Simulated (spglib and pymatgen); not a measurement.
Film: NdAlO3, Pm-3m (No. 221), a = b = c = 3.7353 Å, α = β = γ = 90.00°.

Substrate: CaF2, Fm-3m (No. 225), a = b = c = 5.5160 Å, α = β = γ = 90.00°; face (001).

**Question.** Find a small coincidence cell for low-index faces of NdAlO3 on CaF2 (001), and its misfit.

**Answer.** Several could match; the one computed here: lattice matching after Zur and McGill, cells up to 250 Å², about 3 % in length and 1 % in angle, strain as put on the film; geometry alone, chemistry at the interface ignored.

| film face | film meshes | substrate meshes | area (Å²) | side 1 (Å) | side 2 (Å) | angle (°) | strain 1 (%) | strain 2 (%) |
|---|---|---|---|---|---|---|---|---|
| (001) | 9 | 8 | 121.7 | 11.03 | 11.03 | 90.0 | -1.6 | -1.6 |
| (110) | none | – | – | – | – | – | – | – |
| (111) | none | – | – | – | – | – | – | – |
| (211) | none | – | – | – | – | – | – | – |

CaF2: Coordinates from mp-2741 of the Materials Project (computed, not measured).

The structure is the DFT-relaxed one (GGA, GGA+U or r2SCAN) of Materials Project entry mp-14254. (spglib and pymatgen; tolerance 0.01 Å.)
